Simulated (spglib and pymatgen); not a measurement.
# Li2MnV(P2O7)2 structure problem

Consider the following.

```xyz
22
Lattice="4.8548 0.0000 0.0000 2.2541 6.7133 0.0000 0.0749 0.2456 8.3335" Properties=species:S:1:pos:R:3 pbc="T T T"
Li     1.6443     2.4210     7.1601
Li     5.5399     4.5860     2.9667
Mn     5.5564     5.1339     8.3235
V      1.6829     1.9668     4.1618
P      3.0445     3.2474     1.4625
P      3.1763     6.2954     6.5485
P      4.0265     0.6597     2.4075
P      4.1368     3.6534     5.6735
O      0.5859     1.1322     2.7226
O      0.9921     0.9189     5.8251
O      2.0947     3.5139     0.2792
O      2.3475     3.4060     2.8142
O      2.8357     2.8390     5.6234
O      3.1219     0.7091     3.6509
O      3.4431     1.6998     1.2767
O      3.7114     5.2098     5.4759
O      4.0781     6.2979     7.7952
O      4.3357     4.0896     1.4300
O      4.8456     3.5197     7.0118
O      5.0646     3.3986     4.4743
O      6.2183     6.0145     1.7325
O      6.5770     5.9546     6.8976
```

Q: What is the symmetry of this crystal? Give space group, standard cell and sites.

A: Triclinic, point group 1, Pearson symbol aP22; the primitive cell holds 22 atoms. Sites, in one of the equivalent choices of origin:

Space group P1 (No. 1); a = 4.8548 Å, b = 7.0817 Å, c = 8.3375 Å, α = 88.24°, β = 89.49°, γ = 71.44°

```tsv
atom	site	symmetry	x	y	z
Li	1a	1	0.1726	0.3292	0.8592
Li	1a	1	0.8245	0.6701	0.3560
Mn	1a	1	0.7910	0.7282	0.9988
V	1a	1	0.2114	0.2747	0.4994
P	1a	1	0.4028	0.4773	0.1755
P	1a	1	0.2201	0.9090	0.7858
P	1a	1	0.7842	0.0877	0.2889
P	1a	1	0.6005	0.5193	0.6808
O	1a	1	0.0429	0.1567	0.3267
O	1a	1	0.1419	0.1113	0.6990
O	1a	1	0.1885	0.5222	0.0335
O	1a	1	0.2485	0.4950	0.3377
O	1a	1	0.3888	0.3982	0.6748
O	1a	1	0.5947	0.0896	0.4381
O	1a	1	0.5919	0.2476	0.1532
O	1a	1	0.4052	0.7520	0.6571
O	1a	1	0.4059	0.9039	0.9354
O	1a	1	0.6105	0.6029	0.1716
O	1a	1	0.7560	0.4935	0.8414
O	1a	1	0.8090	0.4866	0.5369
O	1a	1	0.8652	0.8883	0.2079
O	1a	1	0.9442	0.8567	0.8277
```

Coordinates from mp-850939 of the Materials Project (computed, not measured). By spglib and pymatgen, symprec 0.01 Å.
